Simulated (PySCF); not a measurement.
Gas-phase reaction: SiF4 + 3 SiH4 ⇌ 4 SiH2F + 4 H

Energies from PySCF, thermal terms from the rigid-rotor harmonic-oscillator model, ideal gas at 1 bar. † marks an energy on the PBE0/def2-TZVP geometry and frequencies; other levels use their own. MP2 freezes the core. 6-31G* has spherical d functions here. Open shells (unrestricted): SiH2F (multiplicity 2), H (multiplicity 2); the rest are closed-shell singlets. B3LYP is the form with VWN-RPA correlation. SiH2F: computed as isolated molecules; such fragments, hydroxides, amides, oligomers or adducts are transient or little studied in the gas. MP2 isn't extrapolated to the basis-set limit.

| level | ΔH°(298 K), kJ |
|---|---|
| B3LYP/def2-TZVP† | 1618 |
| HF/6-31G* | 1338 |
| MP2/def2-SVP† | ? |
| MP2/def2-TZVPP† | ? |
| PBE/def2-SVP | 1559 |
| PBE/def2-TZVP† | ? |
| r2SCAN/def2-TZVP† | 1590 |
| ωB97M-V/def2-TZVP† | ? |

**Question.** Some entries are withheld; supply them.

**Answer.** 
- MP2/def2-SVP†, ΔH°(298 K), kJ: 1563
- MP2/def2-TZVPP†, ΔH°(298 K), kJ: 1606
- PBE/def2-TZVP†, ΔH°(298 K), kJ: 1550
- ωB97M-V/def2-TZVP†, ΔH°(298 K), kJ: 1668
